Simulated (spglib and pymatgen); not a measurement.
Space group Pmmn, origin choice 1 (No. 59); a = 5.5504 Å, b = 6.1549 Å, c = 5.0793 Å, α = β = γ = 90.00°

```csv
atom,site,symmetry,x,y,z
Cs,2b,mm2,0.0000,0.5000,0.4017
N,2a,mm2,0.0000,0.0000,0.0060
O,4e,m..,0.5000,0.3225,0.1183
O,2a,mm2,0.0000,0.0000,0.2547
```

Question: Describe the stacking of atomic layers parallel to (010) and the surface mesh of an ideal cut.

Answer: Surface mesh 5.079 Å × 5.550 Å, angle 90.0°, area 28.19 Å². The stacking repeats (up to a lateral shift) every 6.155 Å. Layers (atoms within 0.1 Å grouped), per mesh:

```tsv
layer	height (Å)	atoms	gap to next (Å)
1	0.00	Cs N O	1.09
2	1.09	O	0.89
3	1.99	O	1.09
4	3.08	Cs N O	1.09
5	4.17	O	0.89
6	5.06	O	1.09
```

Coordinates from mp-22628 of the Materials Project (computed, not measured). (spglib and pymatgen; tolerance 0.01 Å.)
